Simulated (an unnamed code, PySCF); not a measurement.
This triplet is an excited state, 1.33 eV above the relaxed singlet at the level B3LYP-D3(BJ)/def2-TZVP (PySCF).

Species: C$_{3}$H$_{6}$Ge, SMILES `C=[CH][Ge][CH3]` (excited triplet; C–C–Ge–C torsion 0°) (charge 0, multiplicity 3).

Q: Give a relaxed geometry from B3LYP-D3(BJ)/def2-TZVP (unnamed code).

A: Several could match; the one computed here: the end point of this relaxation, one of several conformers (outside a Z-matrix the atoms follow the SMILES, hydrogens last).
Z-matrix (Å, degrees):
```
Ge
C 1 1.9252
C 2 1.3423 1 123.39
H 3 1.0839 2 122.67 1 -0.04
H 2 1.0843 3 119.98 4 179.98
H 3 1.0850 4 116.13 2 180.00
C 1 1.9967 2 117.17 5 179.91
H 7 1.0873 1 109.73 2 -179.22
H 7 1.0900 8 109.62 1 119.47
H 7 1.0901 8 109.59 9 121.22
```
